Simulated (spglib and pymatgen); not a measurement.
Simulated powder pattern, Cu Kα, λ = 1.54184 Å (kinematic, ideal powder, no thermal factors, no anomalous dispersion; the 14 strongest lines at most, above 1 %, up to 2θ = 90°):

```json
[
 {"2θ (°)": "15.42", "I/Imax (%)": "19"},
 {"2θ (°)": "18.77", "I/Imax (%)": "100"},
 {"2θ (°)": "20.31", "I/Imax (%)": "19"},
 {"2θ (°)": "25.79", "I/Imax (%)": "61"},
 {"2θ (°)": "30.03", "I/Imax (%)": "33"},
 {"2θ (°)": "31.11", "I/Imax (%)": "37"},
 {"2θ (°)": "31.14", "I/Imax (%)": "29"},
 {"2θ (°)": "34.07", "I/Imax (%)": "27"},
 {"2θ (°)": "38.07", "I/Imax (%)": "13"},
 {"2θ (°)": "44.59", "I/Imax (%)": "14"},
 {"2θ (°)": "45.84", "I/Imax (%)": "12"},
 {"2θ (°)": "47.48", "I/Imax (%)": "16"},
 {"2θ (°)": "50.39", "I/Imax (%)": "22"},
 {"2θ (°)": "51.49", "I/Imax (%)": "12"}
]
```

Task: Pick the candidate that matches the pattern.
A) VP2O7, C2/c (No. 15), a = 15.5758 Å, b = 4.3274 Å, c = 9.8825 Å, α = γ = 90.00°, β = 127.49°
B) LiVO3, C2/c (No. 15), a = 10.2627 Å, b = 8.3271 Å, c = 5.8346 Å, α = γ = 90.00°, β = 111.59°
C) Li4TeO5, P-1 (No. 2), a = 5.0847 Å, b = 5.1422 Å, c = 7.7247 Å, α = 107.72°, β = 102.03°, γ = 101.67°
D) LiV2O5, Pmmn, origin choice 1 (No. 59), a = 3.6222 Å, b = 11.4892 Å, c = 4.7274 Å, α = β = γ = 90.00°

Result: D, LiV2O5, Pmmn, origin choice 1 (No. 59), a = 3.6222 Å, b = 11.4892 Å, c = 4.7274 Å, α = β = γ = 90.00°

Other candidates: VP2O7, DFT-relaxed, Materials Project mp-18942; LiVO3, DFT-relaxed, Materials Project mp-19373; Li4TeO5, DFT-relaxed, Materials Project mp-4804.

Coordinates from mp-18934 of the Materials Project (computed, not measured). Worked out with spglib and pymatgen to 0.01 Å.
